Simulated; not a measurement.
PBE against B3LYP (VWN5) for [Al(Me)2(OH2)]+, multiplicity 1. Each level is taken at its own relaxed geometries (where no basis is named, def2-TZVP; DFT functionals carry a dispersion term only where D3 is named).

The structure compared is the lowest at B3LYP (VWN5) among those that both levels reach and that pass the checks made (modes over 15 cm⁻¹, clear bonding, no singlet with degenerate open orbitals and, where defined, T1 under 0.022 for singlets or 0.03 for open shells and <S²> within 0.1 of the pure value). Its geometry at B3LYP (VWN5):

```xyz
12

Al     0.0998    -0.0864     0.0772
C      1.7620     0.0176    -0.8827
H      2.5296    -0.5788    -0.3845
H      2.1327     1.0451    -0.9436
H      1.6654    -0.3597    -1.9051
C     -0.8556    -0.8004     1.5848
H     -1.7074    -1.4122     1.2737
H     -1.2379    -0.0086     2.2357
H     -0.2007    -1.4330     2.1881
O     -1.1525     0.9946    -0.8929
H     -0.9549     1.4867    -1.7058
H     -2.0804     1.1350    -0.6449
```
Charge +1, spin multiplicity 1.

| quantity | PBE | B3LYP (VWN5) | PBE − B3LYP (VWN5) |
|---|---|---|---|
| mean C–Al bond (Å) | 1.927 | 1.922 | +0.005 |
| mean C–H bond (Å) | 1.101 | 1.093 | +0.008 |
| mean O–Al bond (Å) | 1.930 | 1.918 | +0.013 |
| mean O–H bond (Å) | 0.978 | 0.971 | +0.007 |
| highest mode (cm⁻¹) | 3706 | 3781 | -75 |
| harmonic zero-point energy (kcal/mol) | 58.99 | 60.46 | -1.48 |

The ab initio and DFT runs are restricted. Only some starts were tried; other isomers or loose complexes may lie lower. Modes are matched by rank, not by symmetry. 

B3LYP (VWN5) is itself an approximate functional, so these are differences between two approximations. Differences are taken before rounding.
Bonds are judged by distance (1.2 times the sum of covalent radii, 1.32 for bridging hydrogen, 1.5 where pieces are held stiffly; atoms across a flat four-ring of two O, N, S or halogen bridges, and doubly bridged s-block atoms, are not joined).
